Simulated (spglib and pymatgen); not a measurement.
This cell was written in a non-standard basis with a shifted origin.

```yaml
crystal:
  lattice:
    - [-8.73888, -0.81529, 7.86413]
    - [-5.30864, 7.97796, -7.86413]
    - [-7.01077, 0.00000, 0.00000]
  atoms:
    - { symbol: Ca, position: [0.47543, 0.22643, 0.74009] }
    - { symbol: Ca, position: [0.45933, 0.21743, 0.26699] }
    - { symbol: Ca, position: [0.46543, 0.92763, 0.22729] }
    - { symbol: Ca, position: [0.48153, 0.93663, 0.70039] }
    - { symbol: Na, position: [0.56103, 0.72923, 0.00749] }
    - { symbol: Na, position: [0.37983, 0.42483, 0.95989] }
    - { symbol: O, position: [0.20753, 0.61973, 0.70889] }
    - { symbol: O, position: [0.70713, 0.24873, 0.68649] }
    - { symbol: O, position: [0.23433, 0.90073, 0.78889] }
    - { symbol: O, position: [0.14253, 0.34823, 0.00829] }
    - { symbol: O, position: [0.80153, 0.80293, 0.33459] }
    - { symbol: O, position: [0.19183, 0.13033, 0.41359] }
    - { symbol: O, position: [0.74343, 0.53293, 0.60439] }
    - { symbol: O, position: [0.25413, 0.20673, 0.78159] }
    - { symbol: O, position: [0.70653, 0.25333, 0.17849] }
    - { symbol: O, position: [0.13933, 0.35113, 0.63279] }
    - { symbol: O, position: [0.79833, 0.80583, 0.95909] }
    - { symbol: O, position: [0.73333, 0.53433, 0.25849] }
    - { symbol: O, position: [0.11893, 0.46333, 0.25949] }
    - { symbol: O, position: [0.82193, 0.69073, 0.70789] }
    - { symbol: O, position: [0.74903, 0.02373, 0.55379] }
    - { symbol: O, position: [0.23373, 0.90533, 0.28089] }
    - { symbol: O, position: [0.19743, 0.62113, 0.36299] }
    - { symbol: O, position: [0.68673, 0.94733, 0.18579] }
    - { symbol: Si, position: [0.02793, 0.41883, 0.63419] }
    - { symbol: Si, position: [0.02633, 0.41423, 0.18479] }
    - { symbol: Si, position: [0.91293, 0.73523, 0.33319] }
    - { symbol: Si, position: [0.91453, 0.73983, 0.78259] }
    - { symbol: Si, position: [0.06723, 0.22183, 0.00759] }
    - { symbol: Si, position: [0.87363, 0.93223, 0.95979] }
```

Question: Determine the space group and list the independent atoms.

Answer: Triclinic, point group -1, Pearson symbol aP30; the primitive cell holds 30 atoms. Sites, in one of the equivalent choices of origin:

Space group P-1 (No. 2); a = 7.0108 Å, b = 7.1627 Å, c = 8.0929 Å, α = 95.74°, β = 102.33°, γ = 90.21°

| atom | site | symmetry | x | y | z |
|---|---|---|---|---|---|
| Na | 2i | 1 | 0.2666 | 0.3478 | 0.5616 |
| Ca | 2i | 1 | 0.4108 | 0.8506 | 0.1444 |
| Ca | 2i | 1 | 0.0874 | 0.1404 | 0.8485 |
| Si | 2i | 1 | 0.4058 | 0.3372 | 0.2187 |
| Si | 2i | 1 | 0.0498 | 0.6582 | 0.7843 |
| Si | 2i | 1 | 0.7345 | 0.1448 | 0.4520 |
| O | 2i | 1 | 0.2113 | 0.8703 | 0.3460 |
| O | 2i | 1 | 0.2954 | 0.0533 | 0.6681 |
| O | 2i | 1 | 0.4950 | 0.5427 | 0.1944 |
| O | 2i | 1 | 0.1504 | 0.4559 | 0.8171 |
| O | 2i | 1 | 0.3888 | 0.1717 | 0.0650 |
| O | 2i | 1 | 0.8928 | 0.1763 | 0.0598 |
| O | 2i | 1 | 0.5321 | 0.2712 | 0.4009 |
| O | 2i | 1 | 0.0921 | 0.7259 | 0.6052 |
| O | 2i | 1 | 0.1894 | 0.3863 | 0.2622 |

Structure: Materials Project mp-1193367, relaxed with DFT. By spglib and pymatgen, symprec 0.01 Å.
